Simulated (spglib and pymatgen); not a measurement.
Film: NdPt3, Pm-3m (No. 221), a = b = c = 4.1786 Å, α = β = γ = 90.00°.

Substrate: TiO2, P4₂/mnm (No. 136), a = b = 4.5998 Å, c = 2.9592 Å, α = β = γ = 90.00°; face (110).

**Question.** How well do low-index faces of NdPt3 match TiO2 (110)? Give a small common cell within about 3 % in length and 1 % in angle.

**Answer.** One answer among several that fit: lattice matching after Zur and McGill, cells up to 250 Å², about 3 % in length and 1 % in angle, strain as put on the film; geometry alone, chemistry at the interface ignored.

```json
[
 {"film face": "(001)", "film meshes": "9", "substrate meshes": "8", "area (Å²)": "154.0", "side 1 (Å)": "5.92", "side 2 (Å)": "26.19", "angle (°)": "83.5", "strain 1 (%)": "+0.2", "strain 2 (%)": "-2.1"},
 {"film face": "(110)", "film meshes": "8", "substrate meshes": "10", "area (Å²)": "192.5", "side 1 (Å)": "7.15", "side 2 (Å)": "27.01", "angle (°)": "85.7", "strain 1 (%)": "-1.3", "strain 2 (%)": "-1.4"},
 {"film face": "(111)", "film meshes": "5", "substrate meshes": "8", "area (Å²)": "154.0", "side 1 (Å)": "5.92", "side 2 (Å)": "26.19", "angle (°)": "83.5", "strain 1 (%)": "+0.2", "strain 2 (%)": "+1.7"},
 {"film face": "(211)", "film meshes": "none", "substrate meshes": "–", "area (Å²)": "–", "side 1 (Å)": "–", "side 2 (Å)": "–", "angle (°)": "–", "strain 1 (%)": "–", "strain 2 (%)": "–"}
]
```

TiO2: Structure: Materials Project mp-2657, relaxed with DFT.

The structure is the DFT-relaxed one (GGA, GGA+U or r2SCAN) of Materials Project entry mp-569120. Worked out with spglib and pymatgen to 0.01 Å.
